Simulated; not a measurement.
# S on Ir(111): change of the work function, part 2 of 4

Wanted: Δφ(θ) for S/Ir(111), starting from the fcc site.

Plane-wave DFT, PBE, built-in PAW.

So far, work function, upper face (eV): step 2 (the clean slab) 5.49.

### 3. The covered slab, k-mesh 4×4×1, coverage 0.111 ML

System of this step: Ir36S (S/Ir(111)). The cell holds 37 atoms: 36 Ir and 1 S. Its edges and angles: a = 8.146 Å, b = 8.146 Å, c = 26.626 Å, α = 90.0°, β = 90.0°, γ = 60.0°. Vacuum lies along c.

The clean slab as it ended is repeated in the plane and the adsorbate is set on one face; the cell's size fixes the coverage, and the k-mesh shrinks with it to keep the sampling density about even. Adsorbate and upper layers relax, since the dipole depends on the height.

The input, input.yaml:

```yaml
crystal:
  lattice:
    - [8.1458701194, 0.0, 0.0]
    - [4.0729350597, 7.0545304593, 0.0]
    - [0.0, 0.0, 26.6258964642]
  atoms:
    - { symbol: Ir, position: [0.0, 0.0, 0.338016788] }
    - { symbol: Ir, position: [0.1111111111, 0.1111111111, 0.4212825303] }
    - { symbol: Ir, position: [0.2222222222, 0.2222222222, 0.5044513407] }
    - { symbol: Ir, position: [0.0, 0.0, 0.5872208998] }
    - { symbol: Ir, position: [0.0, 0.3333333333, 0.338016788] }
    - { symbol: Ir, position: [0.1111111111, 0.4444444444, 0.4212825303] }
    - { symbol: Ir, position: [0.2222222222, 0.5555555556, 0.5044513407] }
    - { symbol: Ir, position: [0.0, 0.3333333333, 0.5872208998] }
    - { symbol: Ir, position: [0.0, 0.6666666667, 0.338016788] }
    - { symbol: Ir, position: [0.1111111111, 0.7777777778, 0.4212825303] }
    - { symbol: Ir, position: [0.2222222222, 0.8888888889, 0.5044513407] }
    - { symbol: Ir, position: [0.0, 0.6666666667, 0.5872208998] }
    - { symbol: Ir, position: [0.3333333333, 0.0, 0.338016788] }
    - { symbol: Ir, position: [0.4444444444, 0.1111111111, 0.4212825303] }
    - { symbol: Ir, position: [0.5555555556, 0.2222222222, 0.5044513407] }
    - { symbol: Ir, position: [0.3333333333, 0.0, 0.5872208998] }
    - { symbol: Ir, position: [0.3333333333, 0.3333333333, 0.338016788] }
    - { symbol: Ir, position: [0.4444444444, 0.4444444444, 0.4212825303] }
    - { symbol: Ir, position: [0.5555555556, 0.5555555556, 0.5044513407] }
    - { symbol: Ir, position: [0.3333333333, 0.3333333333, 0.5872208998] }
    - { symbol: Ir, position: [0.3333333333, 0.6666666667, 0.338016788] }
    - { symbol: Ir, position: [0.4444444444, 0.7777777778, 0.4212825303] }
    - { symbol: Ir, position: [0.5555555556, 0.8888888889, 0.5044513407] }
    - { symbol: Ir, position: [0.3333333333, 0.6666666667, 0.5872208998] }
    - { symbol: Ir, position: [0.6666666667, 0.0, 0.338016788] }
    - { symbol: Ir, position: [0.7777777778, 0.1111111111, 0.4212825303] }
    - { symbol: Ir, position: [0.8888888889, 0.2222222222, 0.5044513407] }
    - { symbol: Ir, position: [0.6666666667, 0.0, 0.5872208998] }
    - { symbol: Ir, position: [0.6666666667, 0.3333333333, 0.338016788] }
    - { symbol: Ir, position: [0.7777777778, 0.4444444444, 0.4212825303] }
    - { symbol: Ir, position: [0.8888888889, 0.5555555556, 0.5044513407] }
    - { symbol: Ir, position: [0.6666666667, 0.3333333333, 0.5872208998] }
    - { symbol: Ir, position: [0.6666666667, 0.6666666667, 0.338016788] }
    - { symbol: Ir, position: [0.7777777778, 0.7777777778, 0.4212825303] }
    - { symbol: Ir, position: [0.8888888889, 0.8888888889, 0.5044513407] }
    - { symbol: Ir, position: [0.6666666667, 0.6666666667, 0.5872208998] }
    - { symbol: S, position: [0.1111111111, 0.1111111111, 0.661983212] }
kpoints:
  mp_grid: { grid: [4, 4, 1] }
hamiltonian:
  xc: pbe
scf:
  occupations: { method: fermi_dirac, width: 0.1 }
  convergence: { dr2_threshold: 1.0e-08 }
efield:
  axis: 3
  dipole_correction: true
  ramp_position: 0.97
  ramp_width: 0.06
relax:
  f_tol: 0.02
  max_steps: 60
  constraints:
    - { sites: [0, 1, 4, 5, 8, 9, 12, 13, 16, 17, 20, 21, 24, 25, 28, 29, 32, 33] }
output:
  write_potential: true
  write_density: true
  volumetric_format: npy
```

On the command line:

```bash
> dft run input.yaml --threads 4 --pin off --max-ram 16384MiB --backend cpu --events-out ev --progress --plain --runs-dir out
```

Numbers of over 12 decimals in the logs are rounded to 6 here.

Log:

```text
[...]
Crystal: 37 atoms, lattice volume = 1530.065 Å³
Basis set: ecut = 420 eV, 29903 PW (Γ), exchange–correlation on 120×120×360 points (8 copies of the dense FFT grid, shifted against one another)
Bands: 371, of which v1, the nominal top of the filled ones, is band 309 counted from 1 (308 counted from 0)
Symmetry: 6 space group operations
[...]
k-points: 4 of 16 (time reversal used)
[...]
SCF iter   1: F=—  HF=-430559.488388 eV  |F-HF|=—  |Δ(HF+E_count)|=         —  Δρ=6.76e-3  dr2=5.16e0  ethr=1.77e-3  p=0.091 e·Å  D=1.07e-2 V/Å  ΔV_dip=-0.29 eV  dr2_dipole=5.54e-1  V_vac-E_F(+/−)=4.94/5.23 eV  ⟨swp⟩=7.2  Hψ=6202  notcnv=0  defer=45
[...]
SCF iter  10: F=-430559.387393 eV  HF=-430559.387393 eV  |F-HF|=5.55e-8  |Δ(HF+E_count)|=   3.60e-8  Δρ=4.13e-7  dr2=2.81e-9  ethr=1.62e-12  p=0.047 e·Å  D=5.55e-3 V/Å  ΔV_dip=-0.15 eV  dr2_dipole=4.29e-12  V_vac-E_F(+/−)=5.36/5.50 eV  ⟨swp⟩=10.0  Hψ=10529  notcnv=0
SCF 1 converged in 10 iterations: F = -430559.387393 eV  dr2 = 2.81e-9
[...]
relax step   1: F+E_penalty+E_count = -430559.38739335 eV  Δ(F+E_penalty+E_count) = +0.000e0 eV  max|allowed force component| = 2.921e0 eV/Å  Δτ_max = 0.0000 Å  (10 SCF iters, accepted)
[...]
SCF iter  10: F=-430559.972765 eV  HF=-430559.972765 eV  |F-HF|=2.51e-8  |Δ(HF+E_count)|=   8.07e-8  Δρ=3.66e-7  dr2=3.33e-9  ethr=1.62e-12  p=0.070 e·Å  D=8.26e-3 V/Å  ΔV_dip=-0.22 eV  dr2_dipole=1.99e-11  V_vac-E_F(+/−)=5.28/5.50 eV  ⟨swp⟩=9.5  Hψ=9897  notcnv=0
SCF 2 converged in 10 iterations: F = -430559.972765 eV  dr2 = 3.33e-9
[...]
relax step   2: F+E_penalty+E_count = -430559.97276497 eV  Δ(F+E_penalty+E_count) = -5.854e-1 eV  max|allowed force component| = 9.276e-1 eV/Å  Δτ_max = 0.1995 Å  (10 SCF iters, accepted)
SCF iter   1: F=—  HF=-430560.020819 eV  |F-HF|=—  |Δ(HF+E_count)|=         —  Δρ=1.54e-3  dr2=6.62e-2  ethr=8.16e-5  p=0.070 e·Å  D=8.26e-3 V/Å  ΔV_dip=-0.22 eV  dr2_dipole=7.87e-3  V_vac-E_F(+/−)=5.28/5.50 eV  ⟨swp⟩=4.0  Hψ=3442  notcnv=0  defer=71
[...]
SCF iter   9: F=-430560.015449 eV  HF=-430560.015449 eV  |F-HF|=2.20e-8  |Δ(HF+E_count)|=   9.07e-8  Δρ=2.69e-7  dr2=1.58e-9  ethr=1.62e-12  p=0.075 e·Å  D=8.90e-3 V/Å  ΔV_dip=-0.24 eV  dr2_dipole=4.12e-11  V_vac-E_F(+/−)=5.25/5.49 eV  ⟨swp⟩=9.8  Hψ=10234  notcnv=0
SCF 3 converged in 9 iterations: F = -430560.015449 eV  dr2 = 1.58e-9
relax step   3: F+E_penalty+E_count = -430560.01544918 eV  Δ(F+E_penalty+E_count) = -4.268e-2 eV  max|allowed force component| = 2.996e-1 eV/Å  Δτ_max = 0.0812 Å  (9 SCF iters, accepted)
SCF iter   1: F=—  HF=-430560.019409 eV  |F-HF|=—  |Δ(HF+E_count)|=         —  Δρ=4.75e-4  dr2=6.52e-3  ethr=9.60e-6  p=0.075 e·Å  D=8.90e-3 V/Å  ΔV_dip=-0.24 eV  dr2_dipole=6.12e-4  V_vac-E_F(+/−)=5.25/5.49 eV  ⟨swp⟩=3.0  Hψ=3046  notcnv=0  defer=71
[...]
SCF iter   8: F=-430560.020297 eV  HF=-430560.020297 eV  |F-HF|=1.66e-8  |Δ(HF+E_count)|=   1.71e-7  Δρ=2.61e-7  dr2=1.59e-9  ethr=1.62e-12  p=0.074 e·Å  D=8.77e-3 V/Å  ΔV_dip=-0.23 eV  dr2_dipole=2.04e-11  V_vac-E_F(+/−)=5.26/5.49 eV  ⟨swp⟩=9.5  Hψ=10020  notcnv=0
SCF 4 converged in 8 iterations: F = -430560.020297 eV  dr2 = 1.59e-9
relax step   4: F+E_penalty+E_count = -430560.02029682 eV  Δ(F+E_penalty+E_count) = -4.848e-3 eV  max|allowed force component| = 1.741e-2 eV/Å  Δτ_max = 0.0205 Å  (8 SCF iters, accepted)
NSCF: frozen V_eff on 4 k-points
[...]
SCF converged after 8 iterations
Free energy (F): -430560.020297 eV
[...]
Internal energy: -430558.779167 eV  (E = F + TS)
E sigma→0 (E₀):  -430559.399732 eV
Entropy (-TS):   -1.241130 eV (-33.544 meV/atom)
Fermi energy:    5.127792 eV
Dipole field:    D = 0.008775 V/Å  (p = 0.074203 e·Å, saw-weighted, corrected)
Work function:   Φ+ = 5.2597 eV   Φ− = 5.4933 eV
[...]
--- Forces (eV/Å), atoms counted from 1 ---
  atom   1  Ir     0.06837228     0.03947475     0.11658888
  atom   2  Ir     0.00000000     0.00000000    -0.09459299
  atom   3  Ir    -0.01203521    -0.00694853    -0.00596699
  atom   4  Ir    -0.00255602    -0.00147572    -0.01614773
  atom   5  Ir    -0.00000000    -0.07894951     0.11658888
  atom   6  Ir    -0.03997190     0.04294771    -0.01957287
  atom   7  Ir    -0.00119422     0.00068948     0.00316062
  atom   8  Ir     0.00000000     0.00295143    -0.01614773
  atom   9  Ir     0.05310673    -0.03066118     0.26243085
  atom  10  Ir    -0.05717976     0.01314282    -0.01957287
  atom  11  Ir     0.00000000     0.01389706    -0.00596699
  atom  12  Ir     0.00326544    -0.00188530    -0.00734085
  atom  13  Ir    -0.06837228     0.03947475     0.11658888
  atom  14  Ir     0.01720786    -0.05609054    -0.01957287
  atom  15  Ir     0.00000000    -0.00137896     0.00316062
  atom  16  Ir     0.00255602    -0.00147572    -0.01614773
  atom  17  Ir     0.02347788     0.01355496     0.06356751
  atom  18  Ir     0.00000000     0.00000000    -0.20970986
  atom  19  Ir     0.00119422     0.00068948     0.00316062
  atom  20  Ir    -0.01197079    -0.00691134     0.01741317
  atom  21  Ir    -0.00000000    -0.02710992     0.06356751
  atom  22  Ir     0.05717976     0.01314282    -0.01957287
  atom  23  Ir    -0.01347290     0.00777858     0.00468896
  atom  24  Ir    -0.00000000     0.01382268     0.01741317
  atom  25  Ir    -0.00000000     0.06132237     0.26243085
  atom  26  Ir    -0.01720786    -0.05609054    -0.01957287
  atom  27  Ir     0.01203521    -0.00694853    -0.00596699
  atom  28  Ir     0.00000000     0.00377060    -0.00734085
  atom  29  Ir    -0.02347788     0.01355496     0.06356751
  atom  30  Ir     0.03997190     0.04294771    -0.01957287
  atom  31  Ir     0.00000000    -0.01555717     0.00468896
  atom  32  Ir     0.01197079    -0.00691134     0.01741317
  atom  33  Ir    -0.05310673    -0.03066118     0.26243085
  atom  34  Ir    -0.00000000     0.00000000    -0.88534115
  atom  35  Ir     0.01347290     0.00777858     0.00468896
  atom  36  Ir    -0.00326544    -0.00188530    -0.00734085
  atom  37  S      0.00000000    -0.00000000    -0.00809687
  max |Σ_I F_I| component: 5.23e-6 eV/Å
--- Band table (eV) ---
  k-point 0: bands = [... 305 lower, 4.8817, 4.8963, 4.9576, 4.9576, 5.0128, 5.1044, 5.1044, 5.1304, ... 58 higher]
  k-point 1: bands = [... 305 lower, 4.8750, 4.8972, 5.0877, 5.1255, 5.1353, 5.1718, 5.2137, 5.2760, ... 58 higher]
  k-point 2: bands = [... 305 lower, 4.9467, 4.9829, 5.0518, 5.1447, 5.1707, 5.2248, 5.2447, 5.2767, ... 58 higher]
  k-point 3: bands = [... 305 lower, 4.9231, 5.0280, 5.1478, 5.2054, 5.2983, 5.3679, 5.3886, 5.4495, ... 58 higher]
--- Relaxed structure (4 steps of the walk, 4 accepted, 0 SCFs on fresh bases) ---
  F+E_penalty+E_count = -430560.02029682 eV   max|allowed force component| = 1.741e-2 eV/Å
  atoms:
    - { symbol: Ir, position: [1.1111113280699725e-11, 1.1111113280699718e-11, 0.338017] }
    - { symbol: Ir, position: [0.111111, 0.111111, 0.421283] }
    - { symbol: Ir, position: [0.221636, 0.221636, 0.504687] }
    - { symbol: Ir, position: [-0.00323001, -0.00323001, 0.590294] }
    - { symbol: Ir, position: [1.1111112030448567e-11, 0.333333, 0.338017] }
    - { symbol: Ir, position: [0.111111, 0.444444, 0.421283] }
    - { symbol: Ir, position: [0.221826, 0.555754, 0.504385] }
    - { symbol: Ir, position: [-0.00323001, 0.339793, 0.590294] }
    - { symbol: Ir, position: [-2.2222168549745902e-11, 0.666667, 0.338017] }
    - { symbol: Ir, position: [0.111111, 0.777778, 0.421283] }
    - { symbol: Ir, position: [0.221636, 0.890062, 0.504687] }
    - { symbol: Ir, position: [-1.5013455154644362e-5, 0.666674, 0.586804] }
    - { symbol: Ir, position: [0.333333, 1.1111113280699718e-11, 0.338017] }
    - { symbol: Ir, position: [0.444444, 0.111111, 0.421283] }
    - { symbol: Ir, position: [0.555754, 0.221826, 0.504385] }
    - { symbol: Ir, position: [0.339793, -0.00323001, 0.590294] }
    - { symbol: Ir, position: [0.333333, 0.333333, 0.338017] }
    - { symbol: Ir, position: [0.444444, 0.444444, 0.421283] }
    - { symbol: Ir, position: [0.555754, 0.555754, 0.504385] }
    - { symbol: Ir, position: [0.335847, 0.335847, 0.587012] }
    - { symbol: Ir, position: [0.333333, 0.666667, 0.338017] }
    - { symbol: Ir, position: [0.444444, 0.777778, 0.421283] }
    - { symbol: Ir, position: [0.555231, 0.889051, 0.504587] }
    - { symbol: Ir, position: [0.335847, 0.661639, 0.587012] }
    - { symbol: Ir, position: [0.666667, -2.2222204306928896e-11, 0.338017] }
    - { symbol: Ir, position: [0.777778, 0.111111, 0.421283] }
    - { symbol: Ir, position: [0.890062, 0.221636, 0.504687] }
    - { symbol: Ir, position: [0.666674, -1.501345515463514e-5, 0.586804] }
    - { symbol: Ir, position: [0.666667, 0.333333, 0.338017] }
    - { symbol: Ir, position: [0.777778, 0.444444, 0.421283] }
    - { symbol: Ir, position: [0.889051, 0.555231, 0.504587] }
    - { symbol: Ir, position: [0.661639, 0.335847, 0.587012] }
    - { symbol: Ir, position: [0.666667, 0.666667, 0.338017] }
    - { symbol: Ir, position: [0.777778, 0.777778, 0.421283] }
    - { symbol: Ir, position: [0.889051, 0.889051, 0.504587] }
    - { symbol: Ir, position: [0.666674, 0.666674, 0.586804] }
    - { symbol: S, position: [0.111111, 0.111111, 0.652213] }
```

The job ended after 10 min (4 threads of Arm Neoverse V1, shared host; peak memory 9.5 GiB).

Relaxation path:

```tsv
step	energy less that of the first step (eV)	largest force component (eV/Å)
1	0.0000	2.9208
2	-0.5854	0.9276
3	-0.6281	0.2996
4	-0.6329	0.0174
```

Forces are held to the 6 operations that the run works with; a distortion that breaks them can't arise in this run.

The atoms that moved most (Å):

```tsv
atom	dx	dy	dz	length
S37	0.000	0.000	-0.260	0.260
Ir8	0.000	0.046	0.082	0.094
Ir16	0.039	-0.023	0.082	0.094
Ir4	-0.039	-0.023	0.082	0.094
Ir24	0.000	-0.035	-0.006	0.036
Ir32	-0.031	0.018	-0.006	0.036
Ir20	0.031	0.018	-0.006	0.036
Ir12	0.000	0.000	-0.011	0.011
```

Final coordinates:

```cif
data_structure
_symmetry_space_group_name_H-M 'P 1'
_symmetry_Int_Tables_number 1
_cell_length_a 8.1459
_cell_length_b 8.1459
_cell_length_c 26.6259
_cell_angle_alpha 90.000
_cell_angle_beta 90.000
_cell_angle_gamma 60.000
_cell_volume 1530.06
loop_
_atom_site_label
_atom_site_type_symbol
_atom_site_fract_x
_atom_site_fract_y
_atom_site_fract_z
_atom_site_occupancy
Ir1 Ir 0.00000 0.00000 0.33802 1
Ir2 Ir 0.11111 0.11111 0.42128 1
Ir3 Ir 0.22164 0.22164 0.50469 1
Ir4 Ir 0.99677 0.99677 0.59029 1
Ir5 Ir 0.00000 0.33333 0.33802 1
Ir6 Ir 0.11111 0.44444 0.42128 1
Ir7 Ir 0.22183 0.55575 0.50439 1
Ir8 Ir 0.99677 0.33979 0.59029 1
Ir9 Ir 0.00000 0.66667 0.33802 1
Ir10 Ir 0.11111 0.77778 0.42128 1
Ir11 Ir 0.22164 0.89006 0.50469 1
Ir12 Ir 0.99998 0.66667 0.58680 1
Ir13 Ir 0.33333 0.00000 0.33802 1
Ir14 Ir 0.44444 0.11111 0.42128 1
Ir15 Ir 0.55575 0.22183 0.50439 1
Ir16 Ir 0.33979 0.99677 0.59029 1
Ir17 Ir 0.33333 0.33333 0.33802 1
Ir18 Ir 0.44444 0.44444 0.42128 1
Ir19 Ir 0.55575 0.55575 0.50439 1
Ir20 Ir 0.33585 0.33585 0.58701 1
Ir21 Ir 0.33333 0.66667 0.33802 1
Ir22 Ir 0.44444 0.77778 0.42128 1
Ir23 Ir 0.55523 0.88905 0.50459 1
Ir24 Ir 0.33585 0.66164 0.58701 1
Ir25 Ir 0.66667 0.00000 0.33802 1
Ir26 Ir 0.77778 0.11111 0.42128 1
Ir27 Ir 0.89006 0.22164 0.50469 1
Ir28 Ir 0.66667 0.99998 0.58680 1
Ir29 Ir 0.66667 0.33333 0.33802 1
Ir30 Ir 0.77778 0.44444 0.42128 1
Ir31 Ir 0.88905 0.55523 0.50459 1
Ir32 Ir 0.66164 0.33585 0.58701 1
Ir33 Ir 0.66667 0.66667 0.33802 1
Ir34 Ir 0.77778 0.77778 0.42128 1
Ir35 Ir 0.88905 0.88905 0.50459 1
Ir36 Ir 0.66667 0.66667 0.58680 1
S37 S 0.11111 0.11111 0.65221 1
```

This step gave:

* energy at zero smearing: -430559.3997 eV
* work function, upper face: 5.260 eV
* work function, lower face: 5.493 eV
* dipole along the normal: 0.07420 e·Å
* step between the vacuum levels: -0.2337 eV

Running mean over 2.217 Å of the planar mean; the ramp of the sawtooth is left out. Table of electron's electrostatic potential energy less the Fermi level by z:

z (Å), electron's electrostatic potential energy less the Fermi level (eV) and a bar from the least value:
```
        4        5.5 ##############################
        5        5.5 ##############################
        6        5.4 ##############################
        7        4.3 ############################
        8       -5.5 #############
        9      -12.7 #
       10      -13.3 
       11      -13.5 
       12      -13.6 
       13      -13.6 
       14      -13.4 
       15      -13.2 #
       16      -12.2 ##
       17       -2.2 ##################
       18        3.9 ###########################
       19        5.0 #############################
       20        5.3 ##############################
       21        5.3 ##############################
       22        5.3 ##############################
       23        5.3 ##############################
```

The relaxation took 4 steps and lowered the energy by 0.63 eV; the largest force on the free atoms ends at 0.017 eV/Å.

The covered face has 5.26 eV, -0.23 eV against the clean one; the bare back face has moved by -0.00 eV, a measure of how thin the slab is.

(Continued in part 3 of 4.)

[Logs are printed without paths, hosts, clocks, repeated set-up lines and the standing remarks that a program may print on its own settings, such as how far it seeks lower states.]

[Hosts, paths, dates, database ids (printed as entryN), source tags and the programs' standing remarks are cut or masked in the printed files.]

[Maps of the electrostatic potential energy from the program leave out the sawtooth potential of an applied field or a dipole correction, so their vacuum need not be flat; planar profiles and work functions include it.]
